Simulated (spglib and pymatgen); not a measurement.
## ZnAs2 structure problem

The cell below is in an arbitrary setting: basis, origin, orientation and order of atoms are not standard.

```cif
data_As16Zn8
_chemical_formula_sum 'As16 Zn8'
_space_group_name_H-M_alt 'P 1'
_space_group_IT_number 1
_cell_length_a 7.69436
_cell_length_b 11.11691
_cell_length_c 13.31227
_cell_angle_alpha 94.228
_cell_angle_beta 54.691
_cell_angle_gamma 133.799
loop_
_space_group_symop_operation_xyz
  'x, y, z'
loop_
_atom_site_label
_atom_site_type_symbol
_atom_site_fract_x
_atom_site_fract_y
_atom_site_fract_z
_atom_site_occupancy
As1 As 0.50673 0.80987 0.34618 1
As2 As 0.06924 0.44251 0.16950 1
As3 As 0.52389 0.30987 0.34618 1
As4 As 0.12210 0.92267 0.86480 1
As5 As 0.09020 0.95111 0.48800 1
As6 As 0.55196 0.29179 0.03606 1
As7 As 0.00988 0.31163 0.34076 1
As8 As 0.93926 0.45111 0.48800 1
As9 As 0.58002 0.94251 0.16950 1
As10 As 0.62525 0.42443 0.85938 1
As11 As 0.03510 0.81163 0.34076 1
As12 As 0.06274 0.79179 0.03606 1
As13 As 0.60809 0.92443 0.85938 1
As14 As 0.19272 0.78319 0.71756 1
As15 As 0.09688 0.42267 0.86480 1
As16 As 0.04178 0.28319 0.71756 1
Zn1 Zn 0.72287 0.28377 0.71372 1
Zn2 Zn 0.08531 0.30415 0.02099 1
Zn3 Zn 0.61151 0.45053 0.49184 1
Zn4 Zn 0.40911 0.95053 0.49184 1
Zn5 Zn 0.58425 0.80415 0.02099 1
Zn6 Zn 0.54773 0.43015 0.18457 1
Zn7 Zn 0.52047 0.78377 0.71372 1
Zn8 Zn 0.04667 0.93015 0.18457 1
```

**Question.** Determine the space group and list the independent atoms.

**Answer.** Monoclinic, point group 2/m, Pearson symbol mP24; the primitive cell holds 24 atoms. Sites, in one of the equivalent choices of origin:

Space group P2₁/c (No. 14); a = 9.2633 Å, b = 7.6944 Å, c = 8.0239 Å, α = γ = 90.00°, β = 102.50°

```json
[
 {"atom": "Zn", "site": "4e", "symmetry": "1", "x": "0.0818", "y": "0.7495", "z": "0.3948"},
 {"atom": "Zn", "site": "4e", "symmetry": "1", "x": "0.3891", "y": "0.1012", "z": "0.2224"},
 {"atom": "As", "site": "4e", "symmetry": "1", "x": "0.3852", "y": "0.4245", "z": "0.2192"},
 {"atom": "As", "site": "4e", "symmetry": "1", "x": "0.2380", "y": "0.0126", "z": "0.4325"},
 {"atom": "As", "site": "4e", "symmetry": "1", "x": "0.2434", "y": "0.4914", "z": "0.4361"},
 {"atom": "As", "site": "4e", "symmetry": "1", "x": "0.0667", "y": "0.2554", "z": "0.3921"}
]
```

Structure: Materials Project mp-7262, relaxed with DFT. Analysis: spglib and pymatgen, 0.01 Å.
